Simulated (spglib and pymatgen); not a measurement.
Tm(MnAl₂)₄: one structure

```
CELL_PARAMETERS angstrom
     -4.37217     4.37217     2.57200
      4.37217    -4.37217     2.57200
      4.37217     4.37217    -2.57200
ATOMIC_POSITIONS crystal
  Tm 0.00000 0.00000 0.00000
  Mn 0.00000 0.00000 0.50000
  Mn 0.00000 0.50000 0.00000
  Mn 0.50000 0.50000 0.50000
  Mn 0.50000 0.00000 0.00000
  Al 0.33566 0.00000 0.33566
  Al 0.66434 0.00000 0.66434
  Al 0.00000 0.66434 0.66434
  Al 0.00000 0.33566 0.33566
  Al 0.27652 0.50000 0.77652
  Al 0.72348 0.50000 0.22348
  Al 0.50000 0.72348 0.22348
  Al 0.50000 0.27652 0.77652
```

Problem. Give it as an XYZ file.

Solution. 
```xyz
13
Lattice="-4.3722 4.3722 2.5720 4.3722 -4.3722 2.5720 4.3722 4.3722 -2.5720" Properties=species:S:1:pos:R:3 pbc="T T T"
Tm     0.0000     0.0000     0.0000
Mn     2.1861     2.1861    -1.2860
Mn     2.1861    -2.1861     1.2860
Mn     2.1861     2.1861     1.2860
Mn    -2.1861     2.1861     1.2860
Al     0.0000     2.9351     0.0000
Al     0.0000     5.8092     0.0000
Al     5.8092     0.0000     0.0000
Al     2.9351     0.0000     0.0000
Al     4.3722     2.4180     0.0000
Al     0.0000     1.9542     2.5720
Al     1.9542     0.0000     2.5720
Al     2.4180     4.3722     0.0000
```

The structure is the DFT-relaxed one (GGA, GGA+U or r2SCAN) of Materials Project entry mp-1103516. By spglib and pymatgen, symprec 0.01 Å.
